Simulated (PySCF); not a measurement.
CH8N2Sn, SMILES [CH3][SnH]([NH2])[NH2].

The structure is a stationary point at B3LYP-D3(BJ)/def2-SVP. The structure was generated by enumeration; whether it is a known compound was not checked. The def2 effective core potentials stand for the cores of Sn; spin–orbit coupling is left out. Other conformers were not sampled.

The numbers are results of IEF-PCM-PBE0/def2-SVP in PySCF, not measurements.

The values are the electrostatic part of the solvation free energy, E(continuum) − E(gas) at the gas-phase geometry, in a cavity of scaled van der Waals radii (PySCF's table); cavitation and dispersion terms are not included. A continuum can't describe solvent molecules that bind to the metal. In vacuum the orbital gap is 6.87 eV. The dipole moment in vacuum is 1.68 D.

```csv
solvent,ε,ΔG(elec) (kcal/mol),dipole (D),gap (eV)
water,78.36,(withheld),(withheld),(withheld)
n-hexane,1.88,-2.4,1.82,6.97
chlorobenzene,5.70,-5.2,2.04,7.08
```

Task: Some entries are withheld; supply them. (An estimate is asked for; the answer gives what the named calculation found.)

Result: 
- water, ΔG(elec) (kcal/mol): -7.0
- water, dipole (D): 2.20
- water, gap (eV): 7.15
